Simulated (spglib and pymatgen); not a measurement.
**MnAl$_{6}$ in Cmcm**

Space group Cmcm (No. 63); a = 7.4627 Å, b = 6.3841 Å, c = 8.7573 Å, α = β = γ = 90.00°

| atom | site | symmetry | x | y | z |
|---|---|---|---|---|---|
| Mn | 4c | m2m | 0.0000 | 0.4585 | 0.2500 |
| Al | 8g | ..m | 0.3165 | 0.2873 | 0.2500 |
| Al | 8e | 2.. | 0.3268 | 0.0000 | 0.0000 |
| Al | 8f | m.. | 0.0000 | 0.1418 | 0.1004 |

Question: Generate every atomic position in the conventional cell.

Answer: 28 atoms, in fractional coordinates:

| atom | x | y | z |
|---|---|---|---|
| Mn | 0.0000 | 0.4585 | 0.2500 |
| Mn | 0.0000 | 0.5415 | 0.7500 |
| Mn | 0.5000 | 0.0415 | 0.7500 |
| Mn | 0.5000 | 0.9585 | 0.2500 |
| Al | 0.1835 | 0.2127 | 0.7500 |
| Al | 0.1835 | 0.7873 | 0.2500 |
| Al | 0.3165 | 0.2873 | 0.2500 |
| Al | 0.3165 | 0.7127 | 0.7500 |
| Al | 0.6835 | 0.2873 | 0.2500 |
| Al | 0.6835 | 0.7127 | 0.7500 |
| Al | 0.8165 | 0.2127 | 0.7500 |
| Al | 0.8165 | 0.7873 | 0.2500 |
| Al | 0.1732 | 0.5000 | 0.0000 |
| Al | 0.1732 | 0.5000 | 0.5000 |
| Al | 0.3268 | 0.0000 | 0.0000 |
| Al | 0.3268 | 0.0000 | 0.5000 |
| Al | 0.6732 | 0.0000 | 0.0000 |
| Al | 0.6732 | 0.0000 | 0.5000 |
| Al | 0.8268 | 0.5000 | 0.0000 |
| Al | 0.8268 | 0.5000 | 0.5000 |
| Al | 0.0000 | 0.1418 | 0.1004 |
| Al | 0.0000 | 0.1418 | 0.3996 |
| Al | 0.0000 | 0.8582 | 0.6004 |
| Al | 0.0000 | 0.8582 | 0.8996 |
| Al | 0.5000 | 0.3582 | 0.6004 |
| Al | 0.5000 | 0.3582 | 0.8996 |
| Al | 0.5000 | 0.6418 | 0.1004 |
| Al | 0.5000 | 0.6418 | 0.3996 |

Structure: Materials Project mp-173, relaxed with DFT. (spglib and pymatgen; tolerance 0.01 Å.)
